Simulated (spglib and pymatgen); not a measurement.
V3Ru in Fm-3m

```cif
data_Ru4V12
_chemical_formula_sum 'V12 Ru4'
_space_group_name_H-M_alt 'Fm-3m'
_space_group_IT_number 225
_space_group_name_Hall '-F 4 2 3'
_cell_length_a 5.95336
_cell_length_b 5.95336
_cell_length_c 5.95336
_cell_angle_alpha 90.000
_cell_angle_beta 90.000
_cell_angle_gamma 90.000
loop_
_atom_site_label
_atom_site_type_symbol
_atom_site_symmetry_multiplicity
_atom_site_Wyckoff_symbol
_atom_site_fract_x
_atom_site_fract_y
_atom_site_fract_z
_atom_site_occupancy
V1 V 8 c 0.25000 0.25000 0.25000 1
V2 V 4 b 0.50000 0.50000 0.50000 1
Ru1 Ru 4 a 0.00000 0.00000 0.00000 1
```

**Question.** How many optical modes are there at Γ, of which symmetry, and which show in IR and Raman spectra?

**Answer.** Point group m-3m, 4 atoms in the primitive cell, 12 modes. Γ = T2g + 3T1u. Acoustic: T1u. IR active: 2T1u. Raman active: T2g. Silent: none. (Labels as in phonopy's character tables, standard setting.)

The structure is the DFT-relaxed one (GGA, GGA+U or r2SCAN) of Materials Project entry mp-865382. Worked out with spglib and pymatgen to 0.01 Å.
